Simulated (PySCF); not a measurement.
Gas-phase reaction: 2 InF + CF₄ → 2 InF₃ + C

Method: PySCF energies plus ideal-gas RRHO corrections (1 bar). † marks an energy on the PBE0/def2-TZVP geometry and frequencies. MP2 freezes the core. Open shells (unrestricted): C (multiplicity 3); the rest are closed-shell singlets. Spin-orbit splitting is ignored; it lowers the true energy and changes the entropy of C. B3LYP is the form with VWN-RPA correlation. In: scalar-relativistic def2 core potential, no spin-orbit coupling. MP2 isn't extrapolated to the basis-set limit.

MP2/def2-SVP† gives ΔH°(298 K) = 594 kJ.

Q: What do PBE0/def2-SVP†, PBE0/def2-QZVP†, B3LYP/def2-TZVP† give?

A: PBE0/def2-SVP†: 780 kJ; PBE0/def2-QZVP†: 663 kJ; B3LYP/def2-TZVP†: 663 kJ. For scale, ΔH°(298 K) is 594 kJ at this level, 635 kJ at ωB97M-V/def2-TZVP†, and runs from 457 to 1075 kJ over the 18 levels computed.
